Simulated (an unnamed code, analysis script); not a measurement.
Entries from a set of simulations; values are calculated unless marked as measured. Some values are withheld and marked by numbers in brackets.

## Energy of spin spirals in EuAl2Si2

Symmetry: P-3m1, No. 164, trigonal system. The conventional cell has a = 4.181 Å, b = 4.181 Å, c = 7.259 Å, α = 90.00°, β = 90.00°, γ = 120.00°. Nearest to Eu lie 6 Si at 3.07 Å. Al has 4 Si at 2.54 to 2.67 Å nearest. Si has 4 Al at 2.54 to 2.67 Å and 3 Eu at 3.07 Å nearest. Farther neighbours are not listed.

```xyz
5
Lattice="4.1810 0.0000 0.0000 -2.0905 3.6209 0.0000 0.0000 0.0000 7.2590" Properties=species:S:1:pos:R:3 pbc="T T T"
Eu    0.0000    0.0000    0.0000
Al    0.0000    2.4139    4.5717
Al    2.0905    1.2070    2.6873
Si    0.0000    2.4139    1.8997
Si    2.0905    1.2070    5.3593
```

* method: PBE with U = 6 eV on Eu f, PAW set soft_2; spin spirals by the generalised Bloch theorem, no spin–orbit coupling (and 2 further levels or steps)
* program: the unnamed code and analysis script 1
* settings of one run: cutoff 420 eV, 12×12×4 k-mesh, Fermi-Dirac occupations, smearing width 0.05 eV, cone angle 90 °, wavevectors 7, starting moments 6.87 0 0 0 0 μB
* notes: The program’s warnings: filled band counts differ across k points and symmetry auto disabled. No spin model is given, since too few points converged. Points of the path without a result: 2. They can lie above or below those tabled.
* highest frozen magnon on the path: 3.49 meV
* lowest point with a result: q = 0
* highest point with a result: [1]

Q: Give the missing entries.

[1] highest point with a result (EuAl2Si2): 6.12 meV a magnetic atom. No spiral that was run lies below the ferromagnetic state at q = 0, and winding the moments costs up to 6.12 meV a magnetic atom.

Wall times in the study that this comes from, which may hold more runs than are used here (unnamed code, EuAl2Si2, 5 atoms, cutoff 420 eV), on shared hosts:

| run | level | k-mesh | hardware | runs | wall time |
| --- | --- | --- | --- | --- | --- |
| SCF | PBE+U, spin-polarised | 8×8×4 | 1 thread of Arm Neoverse V2 | 1 | 28 s |
| SCF, from a saved state | PBE+U, spin-polarised | 11×11×6 | 4 threads of Arm Neoverse V2 | 1 | 6.5 s |
| SCF, from a saved state | PBE+U, spin spiral | 12×12×4 | 4 threads of Arm Neoverse V2 | 6 | 6.9 to 9.1 min each |
| SCF, from a saved state (stopped at its time limit) | PBE+U, spin spiral | 12×12×4 | 4 threads of Arm Neoverse V2 | 1 | 8 min |

Each time is that of one step. Some steps read the files of earlier runs, which need not all be listed here.

[Logs and program files are shortened in this print: banners, set-up blocks, solver, clock and traceback lines can be left out without a mark of their own.]

[Logs are printed without paths, hosts, clocks, repeated set-up lines and the standing remarks that a program may print on its own settings, such as how far it seeks lower states.]

[Hosts, paths, dates, database ids (printed as entryN), source tags and the programs' standing remarks are cut or masked in the printed files.]
